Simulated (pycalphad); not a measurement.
Effect of Ti content in Al-Ti

Source of the numbers: pycalphad with the COST 507 light-alloy database (1999); pressure 1 atm. The data set is of 1999 and partly superseded. Phase fractions are per mole of atoms.

Q: One of these alloys has its liquidus at 1929 K, its solidus at 1890 K, and holds ALM_D019 0.98, ALTI 0.02 at 1150 K. Which?
A) Al-31.15Ti (at.%)
B) Al-62.3Ti (at.%)
C) Al-46.72Ti (at.%)
D) Al-93.45Ti (at.%)

A: B, Al-62.3Ti (at.%). The others: Al-31.15Ti (at.%), liquidus 1653, solidus 1646; Al-46.72Ti (at.%), liquidus 1752, solidus 1717; Al-93.45Ti (at.%), liquidus 1964, solidus 1961

Database names, with the compositions (at.%) that they take in these runs: ALTI: Al 49-54 Ti 46-51; ALM_D019: Ti 62-68 Al 32-38.
